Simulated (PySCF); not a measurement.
Gas-phase reaction: 2 GaCl₂NH₂ + 2 NH₂ ⇌ 2 GaNH₂ + N₂ + 4 HCl

Energies from PySCF, thermal terms from the rigid-rotor harmonic-oscillator model, ideal gas at 1 bar. † marks an energy on the PBE0/def2-TZVP geometry and frequencies. CCSD(T) freezes the core. Open shells (unrestricted): NH₂ (multiplicity 2); the rest are closed-shell singlets. Ga: all electrons, no relativistic terms. GaCl₂NH₂, GaNH₂: computed as isolated molecules; such fragments, hydroxides, amides, oligomers or adducts are transient or little studied in the gas. CCSD(T) isn't extrapolated to the basis-set limit; its ΔH°(298 K) is 134.0 kJ in def2-SVP and 148.2 kJ in def2-TZVPP. The harmonic model lacks anharmonicity and excited electronic states, which grow with temperature; levels with a mode under 35 cm⁻¹ are left out. Soft modes under 120 cm⁻¹ make the harmonic entropy rough for GaCl₂NH₂.

ΔH° and ΔS° at 298 K: BLYP/def2-TZVP† 36 kJ, 355 J/K; CCSD(T)/def2-SVP† 134 kJ, 355 J/K; HF/def2-TZVP† 279 kJ, 355 J/K.

With the heat capacities included, give log10 K (1 bar) at 800, 1200, 1600, 1800, 2000 K from BLYP/def2-TZVP†, CCSD(T)/def2-SVP†, HF/def2-TZVP†.


```csv
T (K),BLYP/def2-TZVP†,CCSD(T)/def2-SVP†,HF/def2-TZVP†
800,16.0,9.6,0.1
1200,16.5,12.3,5.9
1600,16.7,13.5,8.8
1800,16.7,13.9,9.7
2000,16.7,14.2,10.4
```
